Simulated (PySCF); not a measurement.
Gas-phase reaction: ZnH₂ + 2 OH → Zn(OH)₂ + H₂

Energies from PySCF, thermal terms from the rigid-rotor harmonic-oscillator model, ideal gas at 1 bar. † marks an energy on the PBE0/def2-TZVP geometry and frequencies; other levels use their own. CCSD(T) freezes the core. 6-31G* has spherical d functions here. Open shells (unrestricted): OH (multiplicity 2, electronic degeneracy 4); the rest are closed-shell singlets. Spin-orbit splitting is ignored; it lowers the true energy and changes the entropy of OH. B3LYP is the form with VWN-RPA correlation. Zn: all electrons, no relativistic terms. No R ln 2 is added for the mirror-image form of Zn(OH)₂. ZnH₂, Zn(OH)₂: computed as isolated molecules; such fragments, hydroxides, amides, oligomers or adducts are transient or little studied in the gas. CCSD(T) isn't extrapolated to the basis-set limit; its ΔH°(298 K) is -547.0 kJ in def2-SVP and -592.3 kJ in def2-TZVPP. The harmonic model lacks anharmonicity and excited electronic states, which grow with temperature; levels with a mode under 35 cm⁻¹ are left out.

ΔH° and ΔS° at 298 K: B3LYP/6-31G* -639 kJ, -155 J/K; B3LYP/def2-TZVP† -575 kJ, -153 J/K; BLYP/def2-TZVP† -591 kJ, -153 J/K; CCSD(T)/def2-SVP† -547 kJ, -153 J/K.

With the heat capacities included, give log10 K (1 bar) at 600, 1000, 1200, 1800, 2000 K from B3LYP/6-31G*, B3LYP/def2-TZVP†, BLYP/def2-TZVP†, CCSD(T)/def2-SVP†.


```json
[
 {"T (K)": "600", "B3LYP/6-31G*": "47.5", "B3LYP/def2-TZVP†": "42.1", "BLYP/def2-TZVP†": "43.5", "CCSD(T)/def2-SVP†": "39.7"},
 {"T (K)": "1000", "B3LYP/6-31G*": "25.4", "B3LYP/def2-TZVP†": "22.2", "BLYP/def2-TZVP†": "23.1", "CCSD(T)/def2-SVP†": "20.8"},
 {"T (K)": "1200", "B3LYP/6-31G*": "19.8", "B3LYP/def2-TZVP†": "17.3", "BLYP/def2-TZVP†": "18.0", "CCSD(T)/def2-SVP†": "16.1"},
 {"T (K)": "1800", "B3LYP/6-31G*": "10.6", "B3LYP/def2-TZVP†": "9.0", "BLYP/def2-TZVP†": "9.5", "CCSD(T)/def2-SVP†": "8.2"},
 {"T (K)": "2000", "B3LYP/6-31G*": "8.8", "B3LYP/def2-TZVP†": "7.4", "BLYP/def2-TZVP†": "7.8", "CCSD(T)/def2-SVP†": "6.7"}
]
```
